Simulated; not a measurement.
# Hyperfine shifts in LiCrP2HO7 from spin-polarised DFT

How far does Cr shift the 7Li, 31P and 1H resonances of LiCrP2HO7 at 298 K?

Program: an electronic-structure code. Level of theory: DFT, PBEsol+U, plane-wave PAW, default files (PAW set soft_2), collinear spin, scalar-relativistic. Results are calculated unless marked as measured.

## (1) The structure

The cell holds 24 atoms: 2 Cr, 4 P, 14 O, 2 Li and 2 H. Its edges and angles: a = 6.440 Å, b = 6.588 Å, c = 7.027 Å, α = 91.8°, β = 97.4°, γ = 110.0°.

The cell is a computed entry of the Materials Project; it need not be the form that is stable at ambient conditions. The atoms were relaxed beforehand at this level of theory at fixed cell, with all moments parallel.

## (2) The ferromagnetic state

With all Cr moments parallel, the spin density at each nucleus is that of the fully magnetised paramagnet. A Hubbard U holds the open shell closer to the ion than the plain functional does, which changes how much spin reaches the ligands.

Contents of input.yaml:

```yaml
crystal:
  lattice:
    - [6.4395348841, 0.0, 0.0]
    - [-2.2571964409, 6.1895537338, 0.0]
    - [-0.9019612245, -0.5590603961, 6.9467086199]
  atoms:
    - { symbol: Cr, position: [0.1014184909, 0.7148807816, 0.3568910448], spin: 4.0 }
    - { symbol: Cr, position: [0.8985815091, 0.2851192184, 0.6431089552], spin: 4.0 }
    - { symbol: P, position: [0.7881451429, 0.2318699637, 0.1647985765] }
    - { symbol: P, position: [0.6494259335, 0.835190385, 0.3930123827] }
    - { symbol: P, position: [0.3505740665, 0.164809615, 0.6069876173] }
    - { symbol: P, position: [0.2118548571, 0.7681300363, 0.8352014235] }
    - { symbol: O, position: [0.6146123569, 0.3446758015, 0.0944176373] }
    - { symbol: O, position: [0.1170752343, 0.8498672003, -0.0047152485] }
    - { symbol: O, position: [0.6321436491, 0.0260411038, 0.2563548386] }
    - { symbol: O, position: [0.7788439822, 0.7137282261, 0.2954237145] }
    - { symbol: O, position: [0.9682672802, 0.3811157354, 0.3190921253] }
    - { symbol: O, position: [0.4094983716, 0.6944574939, 0.3947403012] }
    - { symbol: O, position: [0.2225203653, 0.0474647175, 0.4115249792] }
    - { symbol: O, position: [0.7774796347, 0.9525352825, 0.5884750208] }
    - { symbol: O, position: [0.5905016284, 0.3055425061, 0.6052596988] }
    - { symbol: O, position: [0.0317327198, 0.6188842646, 0.6809078747] }
    - { symbol: O, position: [0.2211560178, 0.2862717739, 0.7045762855] }
    - { symbol: O, position: [0.3678563509, 0.9739588962, 0.7436451614] }
    - { symbol: O, position: [0.8829247657, 0.1501327997, 1.0047152485] }
    - { symbol: O, position: [0.3853876431, 0.6553241985, 0.9055823627] }
    - { symbol: Li, position: [0.1964303343, 0.1282472453, 0.1418127165] }
    - { symbol: Li, position: [0.8035696657, 0.8717527547, 0.8581872835] }
    - { symbol: H, position: [0.6597005012, 0.4934228989, 0.1721110825] }
    - { symbol: H, position: [0.3402994988, 0.5065771011, 0.8278889175] }
magnetization:
  spin_polarized: true
kpoints:
  mp_grid: { grid: [4, 4, 4] }
scf:
  lower_state_search: "off"
  occupations: { method: fermi_dirac, width: 0.02 }
hamiltonian:
  xc: pbesol
  hubbard: [{ species: Cr, l: d, u_eff: 2.5 }]
output:
  efg:
    contact_densities: true
    quadrupole_moments_barn: { Cr: -0.15, O: -0.02558, Li: -0.0401, H: 0.00285783 }
  forces: false
  write_density: true
  write_potential: true
  elf: true
  volumetric_format: npy
```

Command:

```
$ dft run input.yaml --threads 4 --pin off --max-ram 16384MiB --backend cpu --events-out ev --progress --plain --runs-dir out
```

Numbers of over 12 decimals in the logs are rounded to 6 here.

What it wrote:

```text
[a pick of lines, long numbers rounded; other set-up, energy and force rows are left out]
Functional definition: PBEsol
Crystal: 24 atoms, lattice volume = 276.881 Å³
Basis set: ecut = 420 eV, 5389 PW (Γ)
Symmetry: 2 space group operations
Magnetic group: BNS 2.4 (UNI 4), of the structure as read, at distance tolerance 6.5e-5 Å
k-points: 36 of 64
Functional: x = pbesol(κ = 0.804, μ = 0.123457), c = pbesol(β = 0.046)
SCF iter   1: F=—  HF=-17969.724504 eV  |F-HF|=—  |Δ(HF+E_count)|=         —  Δρ=8.63e-2 (↑8.63e-2 ↓4.58e-2)  dr2=5.45e1  dr2_m=2.60e0  M=8.001 μB ∫|m|=9.245 μB  β_m=0.30  ethr=3.10e-3  ⟨swp⟩=7.0  Hψ=31981  notcnv=0  defer=368
preconditioner: auto → Resta (q_TF=auto, 2.435 Å⁻¹)  ε∞=3.6  [insulator: Δε(μ)=0.102 eV  Ē_g=15.215 eV  σ=0.020 eV  W_gap=0.86  n_scr=68 (ndim 8)  ℏωp=24.4 eV  f_vac=0.032  D(μ)=0.78/eV (n_scr^D=0)  ε∞_Penn≈3.6]
SCF iter   2: F=—  HF=-17959.568560 eV  |F-HF|=—  |Δ(HF+E_count)|=    1.02e1  Δρ=3.49e-2 (↑3.49e-2 ↓2.78e-2)  dr2=1.04e1  dr2_m=4.27e-1  M=8.000 μB ∫|m|=8.567 μB  β_m=0.30  ethr=3.10e-3  ⟨swp⟩=3.7  Hψ=14907  notcnv=0  defer=1344
SCF iter   3: F=—  HF=-17957.772803 eV  |F-HF|=—  |Δ(HF+E_count)|=    1.80e0  Δρ=1.96e-2 (↑1.96e-2 ↓1.56e-2)  dr2=2.23e0  dr2_m=1.65e-1  M=8.000 μB ∫|m|=8.474 μB  β_m=0.30  ethr=3.10e-3  ⟨swp⟩=3.3  Hψ=11459  notcnv=0  defer=1475
SCF iter   4: F=—  HF=-17957.702409 eV  |F-HF|=—  |Δ(HF+E_count)|=   7.04e-2  Δρ=1.17e-2 (↑1.17e-2 ↓9.80e-3)  dr2=5.74e-1  dr2_m=7.78e-2  M=8.000 μB ∫|m|=8.392 μB  β_m=0.30  ethr=1.59e-3  ⟨swp⟩=3.4  Hψ=9994  notcnv=0  defer=1447
SCF iter   5: F=—  HF=-17957.844647 eV  |F-HF|=—  |Δ(HF+E_count)|=   1.42e-1  Δρ=8.34e-3 (↑8.34e-3 ↓6.61e-3)  dr2=3.29e-1  dr2_m=4.30e-2  M=8.000 μB ∫|m|=8.363 μB  β_m=0.65  ethr=4.10e-4  ⟨swp⟩=2.6  Hψ=6920  notcnv=0  defer=1445
SCF iter   6: F=—  HF=-17958.057201 eV  |F-HF|=—  |Δ(HF+E_count)|=   2.13e-1  Δρ=2.82e-3 (↑2.32e-3 ↓2.82e-3)  dr2=4.74e-2  dr2_m=8.55e-4  M=8.000 μB ∫|m|=8.281 μB  β_m=0.60  ethr=2.35e-4  ⟨swp⟩=3.9  Hψ=11715  notcnv=0  defer=1445
SCF iter   7: F=—  HF=-17958.053679 eV  |F-HF|=—  |Δ(HF+E_count)|=   3.52e-3  Δρ=8.17e-4 (↑8.17e-4 ↓5.88e-4)  dr2=4.64e-3  dr2_m=5.05e-4  M=8.000 μB ∫|m|=8.261 μB  β_m=0.72  ethr=3.39e-5  ⟨swp⟩=3.3  Hψ=12107  notcnv=0  defer=1432
SCF iter   8: F=—  HF=-17958.057542 eV  |F-HF|=—  |Δ(HF+E_count)|=   3.86e-3  Δρ=4.60e-4 (↑4.60e-4 ↓3.31e-4)  dr2=1.54e-3  dr2_m=6.51e-5  M=8.000 μB ∫|m|=8.256 μB  β_m=0.72  ethr=3.31e-6  ⟨swp⟩=3.0  Hψ=11746  notcnv=0  defer=1432
SCF iter   9: F=—  HF=-17958.058329 eV  |F-HF|=—  |Δ(HF+E_count)|=   7.87e-4  Δρ=8.80e-5 (↑8.80e-5 ↓8.13e-5)  dr2=1.39e-4  dr2_m=1.54e-6  M=8.000 μB ∫|m|=8.253 μB  β_m=0.84  ethr=1.10e-6  ⟨swp⟩=2.2  Hψ=11109  notcnv=0  defer=1432
SCF iter  10: F=—  HF=-17958.058522 eV  |F-HF|=—  |Δ(HF+E_count)|=   1.93e-4  Δρ=4.79e-5 (↑4.79e-5 ↓4.60e-5)  dr2=2.24e-5  dr2_m=3.87e-7  M=8.000 μB ∫|m|=8.253 μB  β_m=0.83  ethr=9.93e-8  ⟨swp⟩=3.0  Hψ=9885  notcnv=0  defer=1432
SCF iter  11: F=—  HF=-17958.058540 eV  |F-HF|=—  |Δ(HF+E_count)|=   1.79e-5  Δρ=3.19e-5 (↑3.19e-5 ↓2.98e-5)  dr2=8.60e-6  dr2_m=1.42e-7  M=8.000 μB ∫|m|=8.253 μB  β_m=0.76  ethr=1.60e-8  ⟨swp⟩=2.7  Hψ=10383  notcnv=0  defer=1432
SCF iter  12: F=—  HF=-17958.058542 eV  |F-HF|=—  |Δ(HF+E_count)|=   1.85e-6  Δρ=8.06e-6 (↑8.06e-6 ↓7.10e-6)  dr2=7.24e-7  dr2_m=2.67e-8  M=8.000 μB ∫|m|=8.253 μB  β_m=0.88  ethr=6.14e-9  ⟨swp⟩=2.5  Hψ=9377  notcnv=0  defer=1432
SCF iter  13: F=—  HF=-17958.058543 eV  |F-HF|=—  |Δ(HF+E_count)|=   1.09e-6  Δρ=4.14e-6 (↑4.14e-6 ↓3.73e-6)  dr2=1.63e-7  dr2_m=2.10e-9  M=8.000 μB ∫|m|=8.253 μB  β_m=0.82  ethr=5.17e-10  ⟨swp⟩=2.8  Hψ=10286  notcnv=0  defer=1432
SCF iter  14: F=-17958.058543 eV  HF=-17958.058543 eV  |F-HF|=8.47e-9  |Δ(HF+E_count)|=   8.99e-8  Δρ=2.18e-6 (↑2.18e-6 ↓1.67e-6)  dr2=3.13e-8  dr2_m=1.05e-9  M=8.000 μB ∫|m|=8.253 μB  ethr=7.14e-11  ⟨swp⟩=15.9  Hψ=37266  notcnv=0
SCF 1 converged in 14 iterations: F = -17958.058543 eV  dr2 = 3.13e-8
SCF converged after 14 iterations
Magnetization: 8.0000 μB (74.0000 up, 66.0000 down)
Absolute magnetization: 8.2605 μB (∫|ρ↑−ρ↓|, with the PAW one-centre terms)
Per-site moments (μB) at R_I (Å): [(3.087248, 0.832630), (3.087248, 0.832630), (0.00278483, 0.624526), (0.00386212, 0.621609), (0.00386212, 0.621609), (0.00278483, 0.624526), (0.00103953, 0.427526), (0.010137, 0.624526), (0.0024447, 0.658475), (-0.010452, 0.635722), (0.00621536, 0.628017), (-0.00730865, 0.621609), (-0.00608603, 0.635228), (-0.00608603, 0.635228), (-0.00730865, 0.621609), (0.00621536, 0.628017), (-0.010452, 0.635722), (0.0024447, 0.658475), (0.010137, 0.624526), (0.00103953, 0.427526), (0.000379655, 0.803227), (0.000379655, 0.803227), (0.00014968, 0.427526), (0.00014968, 0.427526)]
Free energy (F): -17958.058543 eV
Fermi energy:    6.637266 eV
--- PAW observables at the nuclei: V_zz in 10²¹ V/m², potentials from the cell's mean, atoms counted from 1 ---
  atom   1  Cr V_zz =    -3.628615   η = 0.2039   by run symmetry: allowed   C_q = +13.1609 MHz
            electrostatic potential = -2854.476872 V   contact ρ = 76126.702870 e/Å³   contact ρ_s (e/Å³): all electrons -2.290540, valence +4.685402
  atom   2  Cr V_zz =    -3.628615   η = 0.2039   by run symmetry: allowed   C_q = +13.1609 MHz
[...]
atom   6  P  V_zz =    -4.476754   η = 0.8942   by run symmetry: allowed
            electrostatic potential = -1487.688297 V   contact ρ = 15950.113001 e/Å³   contact ρ_s (e/Å³): all electrons +0.191847, valence +0.188293
  atom   7  O  V_zz =   +10.923686   η = 0.7981   by run symmetry: allowed   C_q = -6.7565 MHz
            electrostatic potential = -618.327993 V   contact ρ = 2142.110253 e/Å³   contact ρ_s (e/Å³): all electrons +0.020796, valence +0.024067
  atom   8  O  V_zz =    +8.018827   η = 0.2141   by run symmetry: allowed   C_q = -4.9598 MHz
            electrostatic potential = -619.261203 V   contact ρ = 2143.021974 e/Å³   contact ρ_s (e/Å³): all electrons +0.362487, valence +0.371779
  atom   9  O  V_zz =   +13.630762   η = 0.3521   by run symmetry: allowed   C_q = -8.4309 MHz
            electrostatic potential = -617.982195 V   contact ρ = 2141.185018 e/Å³   contact ρ_s (e/Å³): all electrons +0.051433, valence +0.055122
  atom  10  O  V_zz =    +9.327663   η = 0.4050   by run symmetry: allowed   C_q = -5.7694 MHz
            electrostatic potential = -619.064724 V   contact ρ = 2142.157178 e/Å³   contact ρ_s (e/Å³): all electrons -0.155056, valence -0.171358
  atom  11  O  V_zz =    +8.386349   η = 0.5473   by run symmetry: allowed   C_q = -5.1871 MHz
            electrostatic potential = -619.104203 V   contact ρ = 2142.867299 e/Å³   contact ρ_s (e/Å³): all electrons +0.260921, valence +0.266579
  atom  12  O  V_zz =    +9.596873   η = 0.1931   by run symmetry: allowed   C_q = -5.9359 MHz
            electrostatic potential = -619.596270 V   contact ρ = 2142.398422 e/Å³   contact ρ_s (e/Å³): all electrons -0.215420, valence -0.222115
  atom  13  O  V_zz =    +9.421866   η = 0.5317   by run symmetry: allowed   C_q = -5.8276 MHz
            electrostatic potential = -619.156988 V   contact ρ = 2142.056357 e/Å³   contact ρ_s (e/Å³): all electrons -0.135666, valence -0.142749
  atom  14  O  V_zz =    +9.421866   η = 0.5317   by run symmetry: allowed   C_q = -5.8276 MHz
            electrostatic potential = -619.156988 V   contact ρ = 2142.056357 e/Å³   contact ρ_s (e/Å³): all electrons -0.135666, valence -0.142749
  atom  15  O  V_zz =    +9.596873   η = 0.1931   by run symmetry: allowed   C_q = -5.9359 MHz
            electrostatic potential = -619.596270 V   contact ρ = 2142.398422 e/Å³   contact ρ_s (e/Å³): all electrons -0.215420, valence -0.222115
  atom  16  O  V_zz =    +8.386349   η = 0.5473   by run symmetry: allowed   C_q = -5.1871 MHz
            electrostatic potential = -619.104203 V   contact ρ = 2142.867299 e/Å³   contact ρ_s (e/Å³): all electrons +0.260921, valence +0.266579
  atom  17  O  V_zz =    +9.327663   η = 0.4050   by run symmetry: allowed   C_q = -5.7694 MHz
            electrostatic potential = -619.064724 V   contact ρ = 2142.157178 e/Å³   contact ρ_s (e/Å³): all electrons -0.155056, valence -0.171358
  atom  18  O  V_zz =   +13.630762   η = 0.3521   by run symmetry: allowed   C_q = -8.4309 MHz
            electrostatic potential = -617.982195 V   contact ρ = 2141.185018 e/Å³   contact ρ_s (e/Å³): all electrons +0.051433, valence +0.055122
  atom  19  O  V_zz =    +8.018827   η = 0.2141   by run symmetry: allowed   C_q = -4.9598 MHz
            electrostatic potential = -619.261203 V   contact ρ = 2143.021974 e/Å³   contact ρ_s (e/Å³): all electrons +0.362487, valence +0.371779
  atom  20  O  V_zz =   +10.923686   η = 0.7981   by run symmetry: allowed   C_q = -6.7565 MHz
            electrostatic potential = -618.327993 V   contact ρ = 2142.110253 e/Å³   contact ρ_s (e/Å³): all electrons +0.020796, valence +0.024067
  atom  21  Li V_zz =    +0.159854   η = 0.9080   by run symmetry: allowed   C_q = -0.1550 MHz
            electrostatic potential = -166.765195 V   contact ρ = 92.858598 e/Å³   contact ρ_s (e/Å³): all electrons +0.001995, valence +0.001919
  atom  22  Li V_zz =    +0.159854   η = 0.9080   by run symmetry: allowed   C_q = -0.1550 MHz
            electrostatic potential = -166.765195 V   contact ρ = 92.858598 e/Å³   contact ρ_s (e/Å³): all electrons +0.001995, valence +0.001919
  atom  23  H  V_zz =    +2.049943   η = 0.1651   by run symmetry: allowed   C_q = +0.1417 MHz
            electrostatic potential = -36.245064 V   contact ρ = 2.432034 e/Å³   contact ρ_s (e/Å³): all electrons +0.000805, valence +0.000801
  atom  24  H  V_zz =    +2.049943   η = 0.1651   by run symmetry: allowed   C_q = +0.1417 MHz
            electrostatic potential = -36.245064 V   contact ρ = 2.432034 e/Å³   contact ρ_s (e/Å³): all electrons +0.000805, valence +0.000801
--- Band table (eV; the first three rows and the last of 72) ---
  k-point 0 ↑: bands = ["-66.1326", "-66.1322", "-39.2469", "-39.2410", "-37.7840", "-37.7805", "-37.7756", "-37.7753", "-37.3467", "-37.3420", "-17.7077", "-17.5605", "-16.3447", "-16.2864", "-15.3413", "-15.3132", "-14.8135", "-14.7093", "-14.2528", "-14.2169", "-14.1070", "-14.0715", "-13.8925", "-13.8920", "-6.4259", "-6.3404", "-4.5962", "-4.2999", "-3.2723", "-2.8023", "-2.7209", "-2.4572", "-2.0792", "-2.0392" [...]
  k-point 1 ↑: bands = ["-66.1326", "-66.1322", "-39.2469", "-39.2410", "-37.7840", "-37.7805", "-37.7756", "-37.7753", "-37.3467", "-37.3420", "-17.6864", "-17.5810", "-16.3539", "-16.2775", "-15.3414", "-15.3170", "-14.7967", "-14.7157", "-14.2455", "-14.2059", "-14.1278", "-14.0746", "-13.8948", "-13.8909", "-6.4263", "-6.3611", "-4.5316", "-4.3267", "-3.1772", "-2.8142", "-2.7576", "-2.5249", "-2.1733", "-1.9206" [...]
  k-point 2 ↑: bands = ["-66.1326", "-66.1322", "-39.2469", "-39.2410", "-37.7840", "-37.7805", "-37.7756", "-37.7753", "-37.3466", "-37.3420", "-17.6448", "-17.6219", "-16.3611", "-16.2705", "-15.3411", "-15.3208", "-14.7737", "-14.7285", "-14.2236", "-14.2054", "-14.1519", "-14.0787", "-13.8961", "-13.8909", "-6.4227", "-6.3852", "-4.4133", "-4.4065", "-3.0316", "-2.8618", "-2.7945", "-2.6099", "-2.1275", "-2.0866" [...]
  k-point 35 ↓: bands = ["-62.3899", "-62.3892", "-39.2459", "-39.2402", "-34.3497", "-34.3490", "-34.3096", "-34.3051", "-33.1660", "-33.1602", "-17.5432", "-17.5413", "-16.5452", "-16.4956", "-15.0775", "-15.0598", "-14.7746", "-14.7674", "-14.3324", "-14.1502", "-14.0706", "-14.0618", "-13.9741", "-13.8513", "-6.6151", "-6.5902", "-3.8191", "-3.6698", "-3.3915", "-3.1048", "-2.4306", "-2.3286", "-2.1484", "-1.6784 [...]
Occupation matrices written to <dir>
```

The job ended after 68 s (4 threads of Arm Neoverse V1, shared host; peak memory 2.1 GiB).

The cell holds 8.00 μB on 2 Cr, so S = 2.00. The contact field is B = (2μ₀/3) μB ρ_s, 7.769 T for 1 e/Å³, and A_iso = γB/(2πS) sums over all ions. The valence part leaves out the polarisation of the shells that the files keep in the core (H has none; for Li and Na most or all inner electrons count as valence):

```
site  atom  atoms in cell                                          links to Cr  field (T)  valence part (T)  A_iso (MHz)
  Li    21              2  2 Cr through links of 80° (1), 99° (1) and 114° (1)     0.0155            0.0149        0.128
P(1)     3              2   3 Cr through links of 112° (1) and 127 to 131° (2)       1.49              1.46         12.9
P(2)     4              2   3 Cr through links of 124 to 132° (2) and 140° (1)       2.34              2.29         20.2
   H    23              2                 no Cr linked through a nearest anion    0.00625           0.00623        0.133
O(1)     7              2                                   no Cr within 3.2 Å      0.162             0.187       -0.466
O(2)     8              2                             bonded to 1 Cr at 2.72 Å       2.82              2.89        -8.13
O(3)     9              2                                 nearest Cr at 3.12 Å      0.400             0.428        -1.15
O(4)    10              2                             bonded to 1 Cr at 2.06 Å      -1.20             -1.33         3.48
O(5)    11              2                     bonded to 2 Cr at 2.06 to 2.44 Å       2.03              2.07        -5.85
O(6)    12              2                             bonded to 1 Cr at 2.02 Å      -1.67             -1.73         4.83
O(7)    13              2                             bonded to 1 Cr at 2.06 Å      -1.05             -1.11         3.04
```

Spin density in the bc plane at fractional x = 0.196, with atoms of P and O and Li within 0.2 Å of it.

Ten even steps from '_' (-0.57 × 1e-1 e/Å³) to '@' (8.74 × 1e-1 e/Å³), each cell a mean:
```
____________________________________
____________________________________
____________________________________
____________________________________
____________________________________
____________________________________
____________________________________
____________________________________
________________________......______
______________________....::::..____
______________________..--****::____
____________________..::==@@@@::____
____________________..::==%%%%::..__
______________________..--==--::..__
______________________..........____
____________________________________
____________________________________
____________________________________
____________________________________
```
Columns run along b (6.6 Å), rows up along c (7.0 Å). Atoms in or near the plane, at fractional coordinates: P at (0.77, 0.84), O at (0.05, 0.41), O at (0.29, 0.70), Li at (0.13, 0.14).

(Part 1 of 2 ends here.)

[Logs are printed without paths, hosts, clocks, repeated set-up lines and the standing remarks that a program may print on its own settings, such as how far it seeks lower states.]

[Hosts, paths, dates, database ids (printed as entryN), source tags and the programs' standing remarks are cut or masked in the printed files.]
